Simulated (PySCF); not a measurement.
Gas-phase reaction: 5 (CH3)3N ⇌ 5 (CH3)2NH + C3H4 (allene) + C2H6

Energies from PySCF, thermal terms from the rigid-rotor harmonic-oscillator model, ideal gas at 1 bar. † marks an energy on the PBE0/def2-TZVP geometry and frequencies. MP2 freezes the core. All species are closed-shell singlets. B3LYP is the form with VWN-RPA correlation. MP2 isn't extrapolated to the basis-set limit; its ΔH°(298 K) is 201.3 kJ in def2-SVP and 175.8 kJ in def2-TZVPP. The harmonic model lacks anharmonicity and excited electronic states, which grow with temperature; levels with a mode under 35 cm⁻¹ are left out. Internal rotation in (CH3)3N, (CH3)2NH, C2H6 is treated as a harmonic vibration of one conformer, which makes the entropy rough.

```
level               ΔE electronic, kJ  ΔH°(298 K), kJ  ΔS°(298 K), J/K  ΔG°(800 K), kJ
------------------  -----------------  --------------  ---------------  --------------
B3LYP/def2-TZVP†                  104              91              388            -218
BLYP/def2-TZVP†                    71              58              388            -251
M06-2X/def2-TZVP†                 178             165              388            -144
MP2/def2-SVP†                     214             201              388            -108
PBE0/def2-QZVP†                   152             139              388            -170
r2SCAN/def2-TZVP†                 162             149              388            -160
ωB97M-V/def2-TZVP†                168             155              388            -154
```
ΔH° is lowest at BLYP/def2-TZVP† and highest at MP2/def2-SVP†. No reference value is set beside these.
